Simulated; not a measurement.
# Optical spectrum of BaNaLaWO6 (F-43m) with electron-hole interaction

Aim: the lowest excitons of BaNaLaWO6 (F-43m), their binding, and the absorption edge.

Calculated with an electronic-structure code; G0W0 and the Bethe-Salpeter equation on PBE, plane waves, PAW.

## 1. The starting structure

It takes space group F-43m (No. 216, cubic). The conventional cell has a = 8.647 Å, b = 8.647 Å, c = 8.647 Å, α = 90.00°, β = 90.00°, γ = 90.00°. Na has 12 O at 3.07 Å nearest. Nearest to Ba lie 12 O at 3.07 Å. La has 6 O at 2.38 Å nearest. Nearest to W lie 6 O at 1.94 Å. O has 1 W at 1.94 Å and 1 La at 2.38 Å and 2 Ba at 3.07 Å and 2 Na at 3.07 Å nearest. Farther neighbours and most contacts between anions are not listed.

The cell is the Materials Project's (PBE, PBE+U or r2SCAN) relaxed one; the ions were relaxed with PBE or PBE+U in the database cell. Spin-orbit coupling is left out unless a step names it.

## 2. The shift of the conduction bands

Now the one-shot GW correction: screening in the RPA, then the self-energy of the levels asked for. This step takes PAW set soft_1 files.

This step: G0W0 on PBE, plane waves, PAW; PAW set soft_1.

Input file input.yaml:

```yaml
crystal:
  lattice:
    - [0.0, 4.32373871, 4.32373871]
    - [4.32373871, 0.0, 4.32373871]
    - [4.32373871, 4.32373871, 0.0]
  atoms:
    - { symbol: Na, position: [0.75, 0.75, 0.75] }
    - { symbol: Ba, position: [0.25, 0.25, 0.25] }
    - { symbol: La, position: [0.0, 0.0, 0.0] }
    - { symbol: W, position: [0.5, 0.5, 0.5] }
    - { symbol: O, position: [0.7244845028, 0.2755154972, 0.2755154972] }
    - { symbol: O, position: [0.2755154972, 0.7244845028, 0.7244845028] }
    - { symbol: O, position: [0.7244845028, 0.7244845028, 0.2755154972] }
    - { symbol: O, position: [0.2755154972, 0.2755154972, 0.7244845028] }
    - { symbol: O, position: [0.2755154972, 0.7244845028, 0.2755154972] }
    - { symbol: O, position: [0.7244845028, 0.2755154972, 0.7244845028] }
kpoints:
  mp_grid: { grid: [4, 4, 4] }
hamiltonian:
  xc: pbe
  pseudopotentials: { kind: paw, paw: { folder: soft_1 } }
scf:
  occupations: { method: fixed }
gw:
  n_empty_bands: 886
  ecut_chi: 180.0
  qp_bands: [v3, c3]
  qp_kpoints: band_edges
  screening: { model: contour_deformation }
```

Run with:

```console
> dft run input.yaml --threads 2 --pin off --max-ram 92160MiB --backend cuda --events-out ev --progress --plain --runs-dir out --devices 1 --max-vram 13GiB
```

Numbers of over 12 decimals in the logs are rounded to 6 here.

The program printed:

```text
GPUs: using 1 of 1 available (devices: 1).
Engine: dft, x86_64-unknown-linux-gnu
Pseudopotentials: kind: paw
Pseudopotential: Na, paw, valence charge 9, recommended cutoff 420 eV (normal), soft_1/Na.paw
Pseudopotential: Ba, paw, valence charge 10, recommended cutoff 420 eV (normal), soft_1/Ba.paw
Pseudopotential: La, paw, valence charge 11, recommended cutoff 420 eV (normal), soft_1/La.paw
Pseudopotential: W, paw, valence charge 14, recommended cutoff 420 eV (normal), soft_1/W.paw
Pseudopotential: O, paw, valence charge 6, recommended cutoff 420 eV (normal), soft_1/O.paw
Functional definition: PBE
  parameter kappa = 0.804
  parameter beta = 0.066725
  exchange = pbe_x(kappa = kappa, mu = beta*pi^2/3)
  correlation = pbe_c(beta = beta)
device memory: the entry about to start is reckoned to put 2.5 GiB on a device that reports 36.2 GiB free (of which the cap on the GPU budget leaves the run 13.0 GiB)
GPU FFT provider: cuFFT
GPU libraries: cuBLAS 13.8.2, cuFFT 12.4.0, cuSOLVER 12.3.4
Crystal: 10 atoms, lattice volume = 161.662 Å³
Basis set: ecut = 420 eV, 3143 PW (Γ)
Bands: 50, of which v1, the nominal top of the filled ones, is band 40 counted from 1 (39 counted from 0)
Symmetry: 24 space group operations
Space group: F-43m (ITA 216), of the structure as read, at distance tolerance 5.4e-5 Å
k-points: 8 of 64 (time reversal used)
Non-local potential: Na, projectors of the file, l = 0: 3, l = 1: 2, l = 2: 1
Non-local potential: Ba, projectors of the file, l = 0: 3, l = 1: 2, l = 2: 2, l = 3: 2
Non-local potential: La, projectors of the file, l = 0: 3, l = 1: 2, l = 2: 2, l = 3: 3
[...]
k-point 7: bands = [... 36 lower, 6.7051, 6.7615, 6.9927, 7.1357, 10.5801, 10.7318, 11.3392, 12.5703, ... 6 higher]
--- G₀W₀: contour deformation, 7 samples at zero and on the imaginary axis and 2 off it, 64 q-points, 886 empty bands' worth ---
  eigenvalues of the whole cell's RPA ε∞ on this k-mesh (on a slab, of 1 + 4πα/V) = 4.3743, 4.3743, 4.3743; static W/v taken at q = 0 is 0.228610
  bands read: the sum over 926 bands ends inside a degenerate multiplet in 1 slot, whose members it reads at an even weight; the widest, k=1: bands 926 to 927 (counted from 1) at 1/2 each
  gw.qp_kpoints: band_edges: 8 of 8 stored k-points solved, in 1 pass; an edge of the gap read off the rows below is read off those points alone
    ik  band        ε_KS         Σx   Σc(E_QP)       V_xc       Z   E_QP_lin       E_QP  E_QP is
     0    38      7.3612   -25.5171     4.4102   -20.4768  0.7172     6.7235     6.7312  root
     0    39      7.3612   -25.5171     4.4102   -20.4768  0.7172     6.7235     6.7312  root
     0    40      7.3612   -25.5171     4.4102   -20.4768  0.7172     6.7235     6.7312  root
     0    41     10.0465   -12.8147    -4.2637   -17.6789  0.7864    10.6513    10.6470  root
     0    42     10.0465   -12.8147    -4.2637   -17.6789  0.7864    10.6513    10.6470  root
     0    43     10.0465   -12.8147    -4.2637   -17.6789  0.7864    10.6513    10.6470  root
     1    38      7.1976   -25.1809     4.3806   -20.1500  0.7175     6.5390     6.5474  root
     1    39      7.1976   -25.1809     4.3806   -20.1500  0.7175     6.5390     6.5474  root
[...]
7    40      7.1357   -25.2054     4.3433   -20.1951  0.7200     6.4599     6.4688  root
     7    41     10.5801   -14.0150    -4.5331   -19.3221  0.7734    11.3625    11.3541  root
     7    42     10.7318   -14.9219    -4.5266   -20.2716  0.7660    11.5647    11.5548  root
     7    43     11.3392   -16.5252    -4.6480   -22.0118  0.7473    12.1901    12.1778  root
[key lines of the parts left out:]
SCF converged after 11 iterations
Free energy (F): -27488.223744 eV
Fermi energy:    7.361232 eV
```

Elapsed: 83 s, on 1 × NVIDIA H100 80GB HBM3 (shared by 6 runs) with 2 threads of AMD EPYC 7R13 (Zen 3), shared host; peak memory 2.9 GiB.

Numbers from this step:

* bands summed: 926
* RPA ε∞ on this mesh (eigenvalues): 4.374, 4.374, 4.374
* plane waves in the screening matrix: 893
* q-points in the mesh: 64
* G0W0 gap on the mesh: 3.744 eV
* k of the valence top: 0, 0, 0
* k of the conduction bottom: 0, -0.5, -0.5
* starting gap on the mesh: 2.524 eV
* Z at the valence top: 0.7172
* Z at the conduction bottom: 0.7905
* least direct G0W0 gap on the computed points: 3.771 eV

The gap on the mesh goes from 2.52 eV to 3.74 eV, a correction of +1.22 eV. Between the two edge states, bare exchange in place of the xc potential would open the gap by 10.02 eV, and correlation takes back 8.80 eV.

The least gap on the mesh changes by +1.220 eV and the levels at the start's least direct gap part by 1.227 eV; the latter is taken as a rigid shift (scissors) of the empty bands in the next step.

## 3. The Bethe-Salpeter equation

Optical absorption needs the electron-hole interaction, solved here in a basis of vertical transitions on the mesh. The screening is rebuilt for this mesh, statically, with 262 empty bands and 150 eV, which need not match the G0W0 run that gave the shift.

This step: Bethe-Salpeter equation with static RPA screening on PBE, plane waves, PAW; PAW set soft_1.

input.yaml, as its differences from that of step 2:

```diff
@@ -24,6 +24,14 @@
 gw:
-  n_empty_bands: 886
-  ecut_chi: 180.0
-  qp_bands: [v3, c3]
-  qp_kpoints: band_edges
-  screening: { model: contour_deformation }
+  n_empty_bands: 262
+  ecut_chi: 150
+  qp_bands: [v1, c1]
+  qp_kpoints: []
+  bse:
+    transition_bands: [v18, c7]
+    qp_source: scissors
+    spin: both
+    broadening: 0.15
+    e_max: 10
+    de: 0.1
+    n_excitons: 12
+    scissors: 1.227
```

The program printed:

```text
GPUs: using 1 of 1 available (devices: 1).
[...]
GPU FFT provider: cuFFT
GPU libraries: cuBLAS 13.8.2, cuFFT 12.4.0, cuSOLVER 12.3.4
Crystal: 10 atoms, lattice volume = 161.662 Å³
Basis set: ecut = 420 eV, 3143 PW (Γ)
Bands: 50, of which v1, the nominal top of the filled ones, is band 40 counted from 1 (39 counted from 0)
[... 1 set-up line left out ...]
[...]
k-points: 8 of 64 (time reversal used)
[...]
GPU buffer pool allocated for 91125 grid points (all kernels)
[...]
SCF iter   1: F=—  HF=-27497.359085 eV  |F-HF|=—  |Δ(HF+E_count)|=         —  Δρ=1.00e-1  dr2=5.02e1  ethr=3.10e-3  ⟨swp⟩=4.0  Hψ=1245  notcnv=0  defer=30
[...]
SCF iter  11: F=-27488.223744 eV  HF=-27488.223744 eV  |F-HF|=2.55e-8  |Δ(HF+E_count)|=   9.45e-8  Δρ=3.16e-6  dr2=2.10e-8  ethr=1.25e-10  ⟨swp⟩=13.9  Hψ=2033  notcnv=0
SCF 1 converged in 11 iterations: F = -27488.223744 eV  dr2 = 2.10e-8
[...]
NSCF: frozen V_eff on 8 k-points
[...]
G₀W₀ screening: q 1/8
[... further progress lines ...]
BSE kernel: spin channel 1/2
BSE solve: spin channel 1/2
BSE kernel: spin channel 2/2
BSE solve: spin channel 2/2
[...]
SCF converged after 11 iterations
Free energy (F): -27488.223744 eV
[...]
Internal energy: -27488.223744 eV  (E = F + TS)
E sigma→0 (E₀):  -27488.223744 eV
Fermi energy:    7.361232 eV
[...]
--- Band table (eV; the first three rows and the last of 8) ---
  k-point 0: bands = [... 36 lower, 6.7963, 7.3612, 7.3612, 7.3612, 10.0465, 10.0465, 10.0465, 11.3639, ... 6 higher]
  k-point 1: bands = [... 36 lower, 6.4751, 7.1976, 7.1976, 7.2403, 10.3493, 10.4384, 10.4384, 12.0216, ... 6 higher]
  k-point 2: bands = [... 36 lower, 6.5758, 7.0173, 7.0173, 7.0789, 10.7038, 10.8160, 10.8160, 12.4882, ... 6 higher]
  k-point 7: bands = [... 36 lower, 6.7051, 6.7615, 6.9927, 7.1357, 10.5801, 10.7318, 11.3392, 12.5703, ... 6 higher]
--- G₀W₀: static screening alone, 64 q-points, 262 empty bands' worth ---
[...]
no quasiparticle row is asked (gw.qp_kpoints: []): no self-energy is formed
--- BSE, the full Hamiltonian: transition bands 23..47 (1-based), QP source scissors Δ = 1.2270 eV, η = 0.1500 eV ---
  direct gap over the transition bands E_g = 3.7714 eV
  independent-particle ε₂ (isotropic): the first peak in photon energy that reaches 0.5 of the largest value on the photon grid stands at 5.2000 eV
  singlet: D = 8082 transitions (at most N_k N_v N_c = 64·18·8), matrices of 43.57 MB by symmetry, their asymmetry as assembled 4.26e-13
    solver: dense (8082 poles)
    ε₂ (isotropic): the first peak in photon energy that reaches 0.5 of the largest value on the photon grid stands at 4.4000 eV
    lowest excitons Ω (binding E_g − Ω): Ω1 = 2.9928 eV (0.7787 eV) Ω2 = 3.2200 eV (0.5514 eV) Ω3 = 3.2200 eV (0.5514 eV)
  triplet (exchange-off; dark — its exciton energies are the physical product): D = 8082 transitions (at most N_k N_v N_c = 64·18·8), matrices of 43.57 MB by symmetry, their asymmetry as assembled 4.26e-13
    solver: dense (8082 poles)
[...]
```

Elapsed: 91 s, on 1 × NVIDIA H100 80GB HBM3 (shared by 6 runs) with 2 threads; peak memory 2.3 GiB; 2.4 min of CPU time.

bse_excitons.tsv:

```text
# bse excitons: channel = singlet, n_excitons = 12 (ranked ascending in energy_ev)
# transition_bands = [23, 47] (1-based inclusive; [v18, c7]), kernel dimension D = 8082 (at most N_k N_v N_c = 64 x 18 x 8), memory of the matrices that symmetry leaves = 43570160 bytes
# qp_source = scissors, shift_ev = 1.227000
# broadening_ev = 0.150000
# hamiltonian = full (excitation and de-excitation coupled)
# exchange_cutoff = 680.400 eV
# solver = dense
# direct_gap_ev = 3.771442
# matrix_asymmetry = 4.258838e-13
# rank	energy_ev	weight_ang2	binding_ev
1	2.992764	0.000000e0	0.778678
2	3.220001	0.000000e0	0.551441
3	3.220001	0.000000e0	0.551441
4	3.220001	0.000000e0	0.551441
5	3.239235	0.000000e0	0.532207
6	3.239235	0.000000e0	0.532207
7	3.251914	7.601395e-2	0.519528
8	3.251914	7.601395e-2	0.519528
9	3.251914	7.601395e-2	0.519528
10	3.443515	0.000000e0	0.327927
11	3.453888	0.000000e0	0.317554
12	3.453888	0.000000e0	0.317554
```

Numbers from this step:

| Item | Value |
| --- | --- |
| RPA ε∞ on this mesh (eigenvalues) | 4.376, 4.376, 4.376 |
| lowest singlet exciton | 2.993 eV |
| binding of the lowest state below the direct gap | 0.7787 eV |
| direct gap of the transition levels | 3.771 eV |
| transitions in the window | 8082 |
| lowest triplet exciton | 2.818 eV |
| triplet binding | 0.9535 eV |

The binding is 1.8 times the screened Coulomb term of one mesh cell (0.43 eV), so it is not shown settled.

The lowest singlet stands at 2.993 eV, 0.779 eV under the least direct gap on its mesh.

The ε₂ has structure finer than the step of the table below, so its rows give means over 0.25 eV, whole bins alone (the curve runs from 0 to 10 eV). Peaks (eV: height): BSE xx=yy=zz 4.400: 4.54, 5.200: 4.59; no interaction, no local fields xx=yy=zz 5.200: 6.03, 5.700: 7.05.

Lorentzian half-width 0.15 eV; transition window only. Limits: finite bands, cutoff and mesh; f levels unsure; no spin-orbit coupling; exciton not shown settled in the k mesh. Table of ε₂ by photon energy; means over each step:

```tsv
photon energy (eV)	BSE xx=yy=zz	no interaction, no local fields xx=yy=zz
0.25	0.00417	0.00335
0.50	0.00849	0.00679
0.75	0.0131	0.0104
1.00	0.0182	0.0143
1.25	0.0241	0.0186
1.50	0.0311	0.0234
1.75	0.0397	0.0291
2.00	0.0507	0.0357
2.25	0.0656	0.0438
2.50	0.0871	0.0540
2.75	0.121	0.0671
3.00	0.190	0.0848
3.25	0.350	0.110
3.50	0.776	0.149
3.75	1.25	0.219
4.00	1.74	0.390
4.25	3.44	0.784
4.50	3.91	1.26
4.75	3.47	2.21
5.00	3.65	4.42
5.25	4.03	5.59
5.50	2.98	6.13
5.75	2.85	6.60
6.00	2.69	4.34
6.25	2.59	3.09
6.50	1.81	2.64
6.75	1.40	2.57
7.00	1.39	2.20
7.25	1.24	1.69
7.50	0.796	1.50
7.75	0.635	1.51
8.00	0.605	0.999
8.25	0.422	0.716
8.50	0.298	0.534
8.75	0.213	0.387
9.00	0.141	0.344
9.25	0.132	0.245
9.50	0.154	0.162
9.75	0.189	0.144
```

## 4. Results

| Property | Result |
| --- | --- |
| direct gap of the transition levels | 3.771 eV |
| lowest singlet exciton | 2.993 eV (not shown settled in the k mesh) |
| binding of the lowest state below the direct gap | 0.779 eV (not shown settled in the k mesh) |
| lowest triplet exciton | 2.818 eV (not shown settled in the k mesh) |
| BSE settings | 4×4×4 mesh, bands v18 to c7, scissors 1.227 eV, screening to 150 eV, broadening 0.15 eV |
| known limits | not at the basis limit; f levels unsure; no spin-orbit coupling |

The lowest singlet lies at 2.993 eV, 0.779 eV below the direct gap of 3.771 eV; all 12 listed states are dark or nearly so. The lowest triplet lies 175 meV below the lowest singlet, which need not be its partner. Averaged over the axes and within the window, the tallest peak of ε₂ lies at 5.7 eV without the electron-hole interaction and at 5.2 eV with it (not always the same feature), and its height goes from 7.0 to 4.6; the share of the area under ε₂ that lies below the direct gap goes from 1 % (broadening alone) to 5 %. One cell of this mesh carries a screened Coulomb term of about 0.43 eV (Madelung constant of a cube times e² over ε∞ and the supercell's size), and the binding is 1.8 times that, so this mesh alone does not show it settled. A rigid shift treats all transitions alike. In the G0W0 table the openings from the upper filled bands to the empty bands at the same k run from +1.23 to +1.64 eV (median +1.47), where the shift is +1.23 eV, so peaks stand off by such differences. Screening is static and electronic alone, with no phonons, and the spectrum holds only transitions inside the band window. Empty 4f levels lie among the conduction bands. Their place in the start is unsure; it enters the screening, and the edge itself where they lie low. The many-body steps are scalar-relativistic: spin-orbit coupling is not in them.

[Paths, hosts, dates, memory and timing lines, banners, echoed tables and standing remarks are left out of the program output.]

[Logs are printed without paths, hosts, clocks, repeated set-up lines and the standing remarks that a program may print on its own settings, such as how far it seeks lower states.]

[Runs of the session that timed out or met a known fault of the program may be left out.]

[Cells called generated may have been cut or substituted from an entry of the Crystallography Open Database or the Materials Project.]

[Hosts, paths, dates, database ids (printed as entryN), source tags and the programs' standing remarks are cut or masked in the printed files.]
